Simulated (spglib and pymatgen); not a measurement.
DyAsPd: orthorhombic, a = 7.0592 Å, b = 4.1157 Å, c = 7.9028 Å, α = 90.00°, β = 90.00°, γ = 90.00°.

Problem. Give the spacings of the planes (130) and (223) and the angle between them.

Solution. d(130) = 1.347 Å, d(223) = 1.474 Å, angle between normals 38.5°; both lie in the zone [9 -3 -4].

Problem. Compute d for (2 -2 3) and (100) and their interplanar angle.

Solution. d(2 -2 3) = 1.474 Å, d(100) = 7.059 Å, angle between normals 65.3°; both lie in the zone [032].

Problem. Give the spacings of the planes (2 3 -1) and (-2 3 -1) and the angle between them.

Solution. d(2 3 -1) = 1.262 Å, d(-2 3 -1) = 1.262 Å, angle between normals 41.9°; both lie in the zone [013].

Structure: Materials Project mp-1102068, relaxed with DFT. Analysis: spglib and pymatgen, 0.01 Å.
